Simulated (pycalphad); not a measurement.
**Freezing of Zn-Sn alloys with rising Sn**

CALPHAD calculation (pycalphad, COST 507 light-alloy database (1999)), 1 atm. The data set is of 1999 and partly superseded. Phase fractions are per mole of atoms.

Scheil-Gulliver runs (no diffusion in the solid, steps of 2 K) beside full equilibrium.

| alloy | liquidus (K) | Scheil, half solid (K) | Scheil, 80 % solid (K) | Scheil, invariant end (K) | liquid left at that end | equilibrium solidus (K) |
|---|---|---|---|---|---|---|
| Zn-27.15Sn (at.%) | 640 | 598 | at the invariant end | 472 | 0.31 | 472 |
| Zn-54.3Sn (at.%) | 598 | at the invariant end | at the invariant end | 472 | 0.63 | 472 |
| Zn-81.45Sn (at.%) | ___ | at the invariant end | at the invariant end | 472 | ___ | 472 |

### Question
What belongs in the gaps?

### Answer

- Zn-81.45Sn (at.%), liquidus (K): 500
- Zn-81.45Sn (at.%), liquid left at that end: 0.94
